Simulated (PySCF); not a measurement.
Constitutional and geometric isomers with formula C5H8. Isolated molecules, 0 K electronic values unless said otherwise. One relaxed conformer stands for each flexible species; it need not be the lowest. Strings in code marks are SMILES.

B3LYP has the VWN-RPA correlation part, as in Gaussian. Excitations are Tamm–Dancoff values on a coarser integration grid. The basis has no diffuse functions, so Rydberg states are missing or too high.

A: `C1(=CCC1)C`
B: `C=C/C=C/C` (C–C–C–C torsion 180°)
C: `CC1=C(C)C1`
D: `C#CC(C)C`
E: `C1CC12CC2`
F: `CCC1C=C1` (C–C–C–C torsion 147°)

### Question
Order them by HOMO–LUMO gap (lowest first) at the level B3LYP-D3(BJ)/def2-TZVP (PySCF).

### Answer
B (5.45 eV), F (6.81 eV), C (6.98 eV), A (7.06 eV), D (8.05 eV), E (9.03 eV)
